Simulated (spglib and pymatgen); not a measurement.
## VAu2 in Cmcm

Space group Cmcm (No. 63); a = 8.7124 Å, b = 4.8367 Å, c = 4.8121 Å, α = β = γ = 90.00°

| atom | site | symmetry | x | y | z |
|---|---|---|---|---|---|
| V | 4c | m2m | 0.0000 | 0.2183 | 0.2500 |
| Au | 8g | ..m | 0.3386 | 0.2211 | 0.2500 |

Problem. Do the factor-group analysis of the Γ-point phonons.

Solution. Point group mmm, 6 atoms in the primitive cell, 18 modes. Γ = 3Ag + 3B1g + B2g + 2B3g + Au + 2B1u + 3B2u + 3B3u. Acoustic: B1u + B2u + B3u. IR active: B1u + 2B2u + 2B3u. Raman active: 3Ag + 3B1g + B2g + 2B3g. Silent: Au. (Labels as in phonopy's character tables, standard setting.)

Problem. State what symmetry allows for the dielectric, piezoelectric and elastic tensors.

Solution. 
```
Property                                                                                Value
------------------------  -------------------------------------------------------------------
Point group                                                                               mmm
Centre of inversion                                                                       yes
Chiral (Sohncke) group                                                                     no
Spontaneous polarisation                                                            forbidden
Dielectric tensor                                       3 independent; non-zero ε11, ε22, ε33
Piezoelectric tensor                                                                 all zero
Elastic tensor            9 independent; non-zero C11, C12, C13, C22, C23, C33, C44, C55, C66
```

(Cartesian frame: a along x, b in the xy plane; Voigt indices.)

Structure: Materials Project mp-30423, relaxed with DFT. (spglib and pymatgen; tolerance 0.01 Å.)
